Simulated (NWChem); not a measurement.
Isomers of C$_{4}$H$_{3}$FOS, each optimised at PBE0/def2-SVP with NWChem, gas phase unless a solvent is named. Flexible species stand in one conformer each, which need not be the lowest.  Relative energies count from the lowest isomer at each level and are electronic, without zero-point energy, on those geometries.

A: Oc1ccsc1F
B: Sc1c(F)coc1
C: Fc1cc(sc1)O
D: Fc1occc1S

### Question
Which isomer is lowest, and do the levels agree? Levels: PBE0/def2-SVP; PBE/def2-SVP; B3LYP/def2-SVP; PBE0/def2-SVP; TPSSh/def2-SVP; Hartree-Fock/def2-SVP; BLYP/def2-SVP.

### Answer
All put C lowest.
```tsv
quantity	A	B	C	D
relative energy, PBE0/def2-SVP (kcal/mol)	3.1	9.6	0.0	4.4
relative energy, PBE/def2-SVP (kcal/mol)	2.9	9.2	0.0	5.1
relative energy, B3LYP/def2-SVP (kcal/mol)	2.9	8.1	0.0	3.7
relative energy, PBE0/def2-SVP (kcal/mol)	3.1	9.6	0.0	4.4
relative energy, TPSSh/def2-SVP (kcal/mol)	2.9	7.0	0.0	2.5
relative energy, Hartree-Fock/def2-SVP (kcal/mol)	3.7	7.8	0.0	0.6
relative energy, BLYP/def2-SVP (kcal/mol)	2.7	7.7	0.0	4.1
```
